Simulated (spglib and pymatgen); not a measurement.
## KCuF₃ in I4/mcm

Space group I4/mcm (No. 140); a = 5.8019 Å, b = 5.8019 Å, c = 7.8577 Å, α = 90.00°, β = 90.00°, γ = 90.00°

| atom | site | symmetry | x | y | z |
|---|---|---|---|---|---|
| K | 4a | 422 | 0.0000 | 0.0000 | 0.2500 |
| Cu | 4d | m.mm | 0.0000 | 0.5000 | 0.0000 |
| F | 8h | m.2m | 0.2711 | 0.2289 | 0.0000 |
| F | 4b | -42m | 0.0000 | 0.5000 | 0.2500 |

Q: Expand the sites to the full conventional cell.

A: 20 atoms, in fractional coordinates:

| atom | x | y | z |
|---|---|---|---|
| K | 0.0000 | 0.0000 | 0.2500 |
| K | 0.0000 | 0.0000 | 0.7500 |
| K | 0.5000 | 0.5000 | 0.2500 |
| K | 0.5000 | 0.5000 | 0.7500 |
| Cu | 0.0000 | 0.5000 | 0.0000 |
| Cu | 0.0000 | 0.5000 | 0.5000 |
| Cu | 0.5000 | 0.0000 | 0.0000 |
| Cu | 0.5000 | 0.0000 | 0.5000 |
| F | 0.2289 | 0.2711 | 0.5000 |
| F | 0.2289 | 0.7289 | 0.0000 |
| F | 0.2711 | 0.2289 | 0.0000 |
| F | 0.2711 | 0.7711 | 0.5000 |
| F | 0.7289 | 0.2289 | 0.5000 |
| F | 0.7289 | 0.7711 | 0.0000 |
| F | 0.7711 | 0.2711 | 0.0000 |
| F | 0.7711 | 0.7289 | 0.5000 |
| F | 0.0000 | 0.5000 | 0.2500 |
| F | 0.0000 | 0.5000 | 0.7500 |
| F | 0.5000 | 0.0000 | 0.2500 |
| F | 0.5000 | 0.0000 | 0.7500 |

Structure: Materials Project mp-669347, relaxed with DFT. Worked out with spglib and pymatgen to 0.01 Å.
